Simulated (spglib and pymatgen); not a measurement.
Given:

```cif
data_C2FeSm
_chemical_formula_sum 'Sm1 Fe1 C2'
_space_group_name_H-M_alt 'P 1'
_space_group_IT_number 1
_cell_length_a 3.78335
_cell_length_b 3.77522
_cell_length_c 3.77522
_cell_angle_alpha 74.245
_cell_angle_beta 90.000
_cell_angle_gamma 90.000
loop_
_space_group_symop_operation_xyz
  'x, y, z'
loop_
_atom_site_label
_atom_site_type_symbol
_atom_site_fract_x
_atom_site_fract_y
_atom_site_fract_z
_atom_site_occupancy
Sm1 Sm 0.00000 0.99167 0.99167 1
Fe1 Fe 0.50000 0.39188 0.39188 1
C1 C 0.50000 0.54673 0.85471 1
C2 C 0.50000 0.85471 0.54673 1
```

Q: Reduce this cell to its standard setting and name the space group.

A: Orthorhombic, point group mm2, Pearson symbol oS8; the primitive cell holds 4 atoms. Sites, in one of the equivalent choices of origin:

Space group Amm2 (No. 38); a = 3.7833 Å, b = 4.5568 Å, c = 6.0203 Å, α = 90.00°, β = 90.00°, γ = 90.00°

```
atom  site  symmetry       x       y       z
----  ----  --------  ------  ------  ------
Sm      2a       mm2  0.0000  0.0000  0.9917
Fe      2b       mm2  0.5000  0.5000  0.8919
C       4e       m..  0.5000  0.3460  0.2007
```

Coordinates from mp-999178 of the Materials Project (computed, not measured). Analysis: spglib and pymatgen, 0.01 Å.
